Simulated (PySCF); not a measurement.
Gas-phase reaction: ZrBr₄ + 4 HCl = ZrCl₄ + 2 Br₂ + 2 H₂

Energies from PySCF, thermal terms from the rigid-rotor harmonic-oscillator model, ideal gas at 1 bar. † marks an energy on the PBE0/def2-TZVP geometry and frequencies. MP2 freezes the core. All species are closed-shell singlets. Zr: scalar-relativistic def2 core potential, no spin-orbit coupling. Br: all electrons, no relativistic terms. MP2 isn't extrapolated to the basis-set limit.

MP2/def2-SVP† gives ΔH°(298 K) = 267 kJ.

Q: What do PBE0/def2-QZVP†, BLYP/def2-TZVP†, M06-2X/def2-TZVP† give?

A: PBE0/def2-QZVP†: 212 kJ; BLYP/def2-TZVP†: 156 kJ; M06-2X/def2-TZVP†: 197 kJ. For scale, ΔH°(298 K) is 267 kJ at this level, 198 kJ at ωB97M-V/def2-TZVP†, and runs from 147 to 267 kJ over the 17 levels computed.
